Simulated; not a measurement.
The gradient vanishes at this geometry of [silacyclobutane]+.

```xyz
12

C      0.6139     0.2250     0.7266
C      0.8978    -0.9044    -0.3707
Si    -0.8779    -0.5168    -0.7866
C     -0.5976     1.0986     0.4002
H      1.5007     0.8914     0.6741
H      0.4847    -0.2528     1.7041
H      1.6160    -0.5964    -1.1382
H      1.1779    -1.8628     0.0725
H     -1.8809    -1.3454    -0.0645
H     -1.1486     0.0398    -2.1452
H     -0.4412     1.9642    -0.2530
H     -1.3446     1.2596     1.1807
```
Charge +1, spin multiplicity 2.

Problem. Minimum or saddle, according to PBE/def2-TZVP, unrestricted as run?

Solution. Minimum. Modes (cm⁻¹): 87, 161, 440, 452, 509, 574 (the lowest ones). At this point <S²> = 0.75.
